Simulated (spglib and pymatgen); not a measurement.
CaCuSiH₂O₅: monoclinic, a = 5.0873 Å, b = 16.3015 Å, c = 5.3965 Å, α = 90.00°, β = 102.92°, γ = 90.00°.

Q: Give the spacings of the planes (-1 0 3) and (3 -2 -1) and the angle between them.

A: d(-1 0 3) = 1.783 Å, d(3 -2 -1) = 1.653 Å, angle between normals 115.3°; both lie in the zone [341].

Q: Give the spacings of the planes (2 1 -2) and (-1 2 3) and the angle between them.

A: d(2 1 -2) = 2.031 Å, d(-1 2 3) = 1.742 Å, angle between normals 141.8°; both lie in the zone [7 -4 5].

Q: Compute d for (101) and (-1 2 3) and their interplanar angle.

A: d(101) = 3.262 Å, d(-1 2 3) = 1.742 Å, angle between normals 61.2°; both lie in the zone [-1 -2 1].

Structure: Materials Project mp-703515, relaxed with DFT. Analysis: spglib and pymatgen, 0.01 Å.
